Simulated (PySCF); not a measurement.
Gas-phase reaction: 4 ZnCH3 + C4H8 (trans-2-butene) ⇌ 4 Zn + 2 C4H10 (n-butane)

Computed with PySCF and rigid-rotor harmonic-oscillator thermochemistry at 1 bar. † marks an energy on the PBE0/def2-TZVP geometry and frequencies. MP2 freezes the core. Open shells (unrestricted): ZnCH3 (multiplicity 2); the rest are closed-shell singlets. B3LYP is the form with VWN-RPA correlation. Zn: all electrons, no relativistic terms. ZnCH3: computed as isolated molecules; such fragments, hydroxides, amides, oligomers or adducts are transient or little studied in the gas. MP2 isn't extrapolated to the basis-set limit.

| level | ΔH°(298 K), kJ |
|---|---|
| B3LYP/def2-TZVP† | (withheld) |
| HF/def2-TZVP† | -473 |
| M06-2X/def2-TZVP† | -535 |
| MP2/def2-TZVPP† | (withheld) |
| PBE0/def2-SVP† | -522 |

**Question.** Fill in the missing entries.

**Answer.** 
- B3LYP/def2-TZVP†, ΔH°(298 K), kJ: -561
- MP2/def2-TZVPP†, ΔH°(298 K), kJ: -516
